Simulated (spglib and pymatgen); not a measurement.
# Nd3Sb5Pd6 in Pmmn

Space group Pmmn, origin choice 1 (No. 59); a = 4.4487 Å, b = 13.4646 Å, c = 10.1997 Å, α = β = γ = 90.00°

```
atom  site  symmetry       x       y       z
----  ----  --------  ------  ------  ------
Nd      2b       mm2  0.5000  0.0000  0.2425
Nd      4e       m..  0.0000  0.1739  0.7532
Sb      4e       m..  0.0000  0.3721  0.4790
Sb      4e       m..  0.0000  0.1639  0.1374
Sb      2b       mm2  0.0000  0.5000  0.1653
Pd      4e       m..  0.0000  0.3390  0.0078
Pd      2a       mm2  0.0000  0.0000  0.9857
Pd      4e       m..  0.0000  0.1813  0.3927
Pd      2a       mm2  0.0000  0.0000  0.5233
```

**Question.** How many optical modes are there at Γ, of which symmetry, and which show in IR and Raman spectra?

**Answer.** Point group mmm, 28 atoms in the primitive cell, 84 modes. Γ = 14Ag + 5B1g + 9B2g + 14B3g + 5Au + 14B1u + 14B2u + 9B3u. Acoustic: B1u + B2u + B3u. IR active: 13B1u + 13B2u + 8B3u. Raman active: 14Ag + 5B1g + 9B2g + 14B3g. Silent: 5Au. (Labels as in phonopy's character tables, standard setting.)

**Question.** Which tensor components does the point group allow?

**Answer.** 
| Property | Result |
|---|---|
| Point group | mmm |
| Centre of inversion | yes |
| Chiral (Sohncke) group | no |
| Spontaneous polarisation | forbidden |
| Dielectric tensor | 3 independent; non-zero ε11, ε22, ε33 |
| Piezoelectric tensor | all zero |
| Elastic tensor | 9 independent; non-zero C11, C12, C13, C22, C23, C33, C44, C55, C66 |

(Cartesian frame: a along x, b in the xy plane; Voigt indices.)

Structure: Materials Project mp-542565, relaxed with DFT. By spglib and pymatgen, symprec 0.01 Å.
